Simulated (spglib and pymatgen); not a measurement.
**La2MgVO6 in R-3**

```cif
data_La6Mg3O18V3
_chemical_formula_sum 'La6 Mg3 V3 O18'
_space_group_name_H-M_alt 'R-3 :H'
_space_group_IT_number 148
_space_group_name_Hall '-R 3'
_cell_length_a 5.62325
_cell_length_b 5.62325
_cell_length_c 13.39909
_cell_angle_alpha 90.000
_cell_angle_beta 90.000
_cell_angle_gamma 120.000
loop_
_atom_site_label
_atom_site_type_symbol
_atom_site_symmetry_multiplicity
_atom_site_Wyckoff_symbol
_atom_site_fract_x
_atom_site_fract_y
_atom_site_fract_z
_atom_site_occupancy
La1 La 6 c 0.00000 0.00000 0.24898 1
Mg1 Mg 3 b 0.00000 0.00000 0.50000 1
V1 V 3 a 0.00000 0.00000 0.00000 1
O1 O 18 f 0.23368 0.32366 0.08125 1
```

Question: Can this crystal be polar, piezoelectric or chiral, and how many independent tensor components has it?

Answer: 
* **Point group**: -3
* **Centre of inversion**: yes
* **Chiral (Sohncke) group**: no
* **Spontaneous polarisation**: forbidden
* **Dielectric tensor**: 2 independent; non-zero ε11, ε22, ε33
* **Piezoelectric tensor**: all zero
* **Elastic tensor**: 7 independent; non-zero C11, C12, C13, C14, C15, C22, C23, C24, C25, C33, C44, C46, C55, C56, C66

(Cartesian frame: a along x, b in the xy plane; Voigt indices.)

Coordinates from mp-1411395 of the Materials Project (computed, not measured). By spglib and pymatgen, symprec 0.01 Å.
